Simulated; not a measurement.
DFT, PBE, plane waves, the program's default PAW files: fcc Al, atoms displaced (Al108), 108 atoms. Basis and mesh were picked for this test and aren't claimed converged.

Input for the program:
```yaml
crystal:
  lattice:
    - [12.15, 0.0, 0.0]
    - [0.0, 12.15, 0.0]
    - [0.0, 0.0, 12.15]
  atoms:
    - { symbol: Al, position: [0.000543, 0.999467, 0.001576] }
    - { symbol: Al, position: [0.998518, 0.168639, 0.170836] }
    - { symbol: Al, position: [0.164583, 0.995536, 0.165967] }
    - { symbol: Al, position: [0.164427, 0.166513, 0.998894] }
    - { symbol: Al, position: [0.997874, 0.001453, 0.331257] }
    - { symbol: Al, position: [0.003452, 0.165956, 0.497778] }
    - { symbol: Al, position: [0.164186, 0.999834, 0.500406] }
... (98 lines of coordinates left out) ...
    - { symbol: Al, position: [0.668682, 0.835873, 0.829089] }
    - { symbol: Al, position: [0.83103, 0.672375, 0.834007] }
    - { symbol: Al, position: [0.831387, 0.835889, 0.668852] }
kpoints:
  mp_grid: { grid: [2, 2, 2] }
hamiltonian:
  xc: pbe
  pseudopotentials: { kind: paw }
scf:
  occupations: { method: fermi_dirac, width: 0.1 }
  eigensolver: { mixed_precision: true }
output:
  forces: true
```

```bash
OMP_NUM_THREADS=32 DFT_TIMINGS=1 dft run --backend cuda --devices 1 --threads 32 --max-ram 600GiB --events-out run.ndjson --runs-dir run.runs --progress --plain run.yaml
```

The program reports k-points after symmetry: 8, bands at the start: 270, electrons: 324, plane waves at Γ: 35033, cutoff (eV): 420, FFT grid: 90×90×90, symmetry operations: 1.

Machine: one whole node with four NVIDIA GB200 cards and two Grace (Neoverse V2) sockets of 72 cores, of which 136 in all may be used; each card has its host threads on the socket beside it.

On 1 card, 32 host threads this takes 4.4 s. Times are medians of repeated runs, from launch to exit, start-up of the cards included. No other job ran on the node; its own services took about 4 cores, and under one core (or 1.5 %) of those that a run was pinned to. Processes are pinned to neighbouring cores unless said otherwise. The build: release build for Arm (Neoverse V2), with CUDA, one process with threads; another build can shift the numbers. Scratch files lie in a memory file system.

**Question.** Speed this job up; the result has to stay within 1.0 meV/atom in energy, 10 meV/Å in forces (largest component). Keep to the same cards.

**Answer.** One answer among several that fit: going from scf.eigensolver.mixed_precision = true to scf.eigensolver.mixed_precision = false (default), the fastest of the measured ones that keep the result.

```diff
-  eigensolver: { mixed_precision: true }
```

Time: 4.4 s to 1.7 s (2.6× as fast). The largest move is in band solves (diag): 3.1 s to 0.33 s. The band solves carry the change: the iterations make 44843 against 29056 applications of H to a band, at 0.07 against 0.011 ms of diag time each. As resolved by the program: band solver davidson against band_cg, real-arithmetic solve false against true. Applications of H to a band go from 49264 to 29600. These two results differ by: energy under 0.001 meV/atom, forces (largest component) 0.015 meV/Å. Others tried: scf.eigensolver.real_solve = false, scf.eigensolver.mixed_precision = false (default) (1.8 s); scf.eigensolver.kind = davidson, scf.eigensolver.mixed_precision = false (default) (2.4 s); scf.eigensolver.kind = davidson, scf.eigensolver.mixed_precision = true (4.4 s). Repeats scatter by up to 6 %. Launch, exit and the like take 0.56 s of the 1.7 s.
